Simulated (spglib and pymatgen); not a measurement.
```yaml
crystal:
  lattice:
    - [3.52810, 0.00000, 0.00000]
    - [0.00000, 3.52810, 0.00000]
    - [0.00000, 0.00000, 3.52810]
  atoms:
    - { symbol: Ho, position: [0.00000, 0.00000, 0.00000] }
    - { symbol: Zn, position: [0.50000, 0.50000, 0.50000] }
```

**Question.** What is the symmetry of this crystal? Give space group, standard cell and sites.

**Answer.** Cubic, point group m-3m, Pearson symbol cP2, CsCl type structure; the primitive cell holds 2 atoms. Sites, in one of the equivalent choices of origin:

Space group Pm-3m (No. 221); a = b = c = 3.5281 Å, α = β = γ = 90.00°

```csv
atom,site,symmetry,x,y,z
Ho,1a,m-3m,0.0000,0.0000,0.0000
Zn,1b,m-3m,0.5000,0.5000,0.5000
```

Coordinates from mp-2249 of the Materials Project (computed, not measured). Worked out with spglib and pymatgen to 0.01 Å.
